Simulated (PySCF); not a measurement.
BeF, charge +1.

```xyz
2

Be     0.0000     0.0000    -0.9123
F      0.0000     0.0000     0.4055
```
Charge +1, spin multiplicity 1.

Coordinates come from a PBE0-D3(BJ)/def2-TZVPD optimisation. The spin state was assumed, not searched.

The numbers are results of HF/pcSseg-2 in PySCF, not measurements. Non-relativistic, no solvent.

Computed absolute GIAO shielding of each atom: isotropic value and principal components (ppm):
| atom | σ(iso) | σ11 | σ22 | σ33 | span |
|---|---|---|---|---|---|
| Be1 | 111.3 | 92.5 | 92.5 | 149.0 | 56.5 |
| F2 | 324.8 | 246.8 | 246.8 | 480.8 | 234.0 |
